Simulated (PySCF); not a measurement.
Gas-phase reaction: 3 C2H5F → CH3CF3 + 4 CH3

Computed with PySCF and rigid-rotor harmonic-oscillator thermochemistry at 1 bar. † marks an energy on the PBE0/def2-TZVP geometry and frequencies; other levels use their own. 6-31G* has spherical d functions here. Open shells (unrestricted): CH3 (multiplicity 2); the rest are closed-shell singlets. B3LYP is the form with VWN-RPA correlation.

PBE0/def2-TZVP gives ΔH°(298 K) = 631 kJ.

**Question.** What do ωB97X-V/def2-TZVP†, LDA/def2-TZVP†, B3LYP/6-31G* give?

**Answer.** ωB97X-V/def2-TZVP†: 662 kJ; LDA/def2-TZVP†: 789 kJ; B3LYP/6-31G*: 616 kJ. For scale, ΔH°(298 K) is 631 kJ at this level, 653 kJ at ωB97M-V/def2-TZVP†, and runs from 379 to 1002 kJ over the 20 levels computed († marks an energy on the PBE0/def2-TZVP geometry).
